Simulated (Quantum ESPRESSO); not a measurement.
Habitual settings against a tight run: GePbO3 (P1, 5 atoms in the cell)

Self-consistent single point.

```xyz
5
Lattice="3.8884 0.0000 0.0000 0.0000 3.8884 0.0000 0.0000 0.0000 3.8884" Properties=species:S:1:pos:R:3 pbc="T T T"
Ge     1.9431     1.9673     1.9364
Pb     0.0029    -0.0064    -0.0033
O     -0.0158     1.9583     1.9494
O      1.9410    -0.0461     1.9370
O      1.9616     1.9596     0.0130
```

Method: PBEsol, GBRV 1.5 ultrasoft (PBESOL) pseudopotentials (plane waves; Quantum ESPRESSO 7.5).

Base settings: ecutwfc = 50 Ry; ecutrho = 250 Ry; occupations = smearing; smearing = marzari-vanderbilt; degauss = 0.019992 Ry; potentials = {Ge: ge_pbesol_v1.4.uspp.F.UPF, Pb: pb_pbesol_v1.uspp.F.UPF, O: o_pbesol_v1.2.uspp.F.UPF}; K_POINTS = automatic 6 6 6 0 0 0; conv_thr = 1e-10 Ry.

Tight run (finer mesh or higher cutoff; not a proven limit): ecutwfc: 50 Ry → 70 Ry; ecutrho: 250 Ry → 350 Ry; conv_thr: 1e-10 Ry → 7.3e-11 Ry; K_POINTS: automatic 6 6 6 0 0 0 → automatic 9 9 9 0 0 0. It gave Fermi level (on the code's own zero) 10.81 eV; pressure -5.81 GPa; largest force (vector length) 0.818 eV/Å.

Quick runs, as changes from the base:
- A: the base itself
- B: ecutwfc: 50 Ry → 35 Ry; ecutrho: 250 Ry → 175 Ry; smearing: marzari-vanderbilt → methfessel-paxton; degauss: 0.019992 Ry → 0.036749 Ry; pseudopotentials: {Ge: ge_pbesol_v1.4.uspp.F.UPF, Pb: pb_pbesol_v1.uspp.F.UPF, O: o_pbesol_v1.2.uspp.F.UPF} → {Ge: ge_lda_v1.4.uspp.F.UPF, Pb: pb_lda_v1.uspp.F.UPF, O: o_lda_v1.2.uspp.F.UPF}; K_POINTS: automatic 6 6 6 0 0 0 → automatic 4 4 4 0 0 0 [LDA (PZ)]
- C: ecutwfc: 50 Ry → 25 Ry; ecutrho: 250 Ry → 125 Ry; smearing: marzari-vanderbilt → fermi-dirac; degauss: 0.019992 Ry → 0.0099958 Ry; conv_thr: 1e-10 Ry → 7.3e-06 Ry; K_POINTS: automatic 6 6 6 0 0 0 → automatic 2 2 2 1 1 1
- D: ecutwfc: 50 Ry → 40 Ry; ecutrho: 250 Ry → 200 Ry; smearing: marzari-vanderbilt → fermi-dirac; degauss: 0.019992 Ry → 0.036749 Ry; pseudopotentials: {Ge: ge_pbesol_v1.4.uspp.F.UPF, Pb: pb_pbesol_v1.uspp.F.UPF, O: o_pbesol_v1.2.uspp.F.UPF} → {Ge: ge_lda_v1.4.uspp.F.UPF, Pb: pb_lda_v1.uspp.F.UPF, O: o_lda_v1.2.uspp.F.UPF} [LDA (PZ)]
- E: ecutwfc: 50 Ry → 30 Ry; ecutrho: 250 Ry → 150 Ry
- F: ecutwfc: 50 Ry → 25 Ry; ecutrho: 250 Ry → 125 Ry; conv_thr: 1e-10 Ry → 7.3e-06 Ry; pseudopotentials: {Ge: ge_pbesol_v1.4.uspp.F.UPF, Pb: pb_pbesol_v1.uspp.F.UPF, O: o_pbesol_v1.2.uspp.F.UPF} → {Ge: ge_lda_v1.4.uspp.F.UPF, Pb: pb_lda_v1.uspp.F.UPF, O: o_lda_v1.2.uspp.F.UPF}; K_POINTS: automatic 6 6 6 0 0 0 → automatic 4 4 4 1 1 1 [LDA (PZ)]

Energies are extrapolated to zero smearing width, which holds to low order in the width alone (under cold and Methfessel-Paxton smearing the free energy itself is taken).

Dashes: energy of B, D, F, another energy zero; time of B, C, F, under 30 s.

† marks runs with another functional, U, potentials or spin treatment: their distance from the tight run is not a convergence error alone.

The count of work is k-points × plane waves × bands × iterations; it is no time. Core times come from one kind of shared machine and are given to one figure; runs under 30 s give none.

The starting cell comes from a database of computed structures (which also holds hypothetical and non-ambient phases and stackings), without a prior relaxation at this level. Its atoms were displaced at random from the sites of space group no. 221. In the base run, with a pressure of about -6 GPa the cell is away from its equilibrium volume at this level. The run gives no clean gap (levels at the Fermi energy touch, overlap or are partly filled at this smearing), which alone does not show that the compound is a metal.

| run | energy less tight (meV/atom) | pressure less tight (GPa) | largest miss in a force vector (eV/Å) | count of work / tight | core time / tight (rough) |
|---|---|---|---|---|---|
| A | 3.1 | -0.30 | 0.013 | 0.17 | 0.2 |
| B† | – | -6.08 | 0.042 | 0.035 | – |
| C | 818.4 | -55.53 | 0.203 | 0.0012 | – |
| D† | – | -1.76 | 0.029 | 0.13 | 0.09 |
| E | 121.9 | -13.21 | 0.029 | 0.082 | 0.07 |
| F† | – | -65.38 | 0.138 | 0.0094 | – |

Among the runs at the tight run's level, the energy misses run from 3.1 to 818.4 meV/atom.
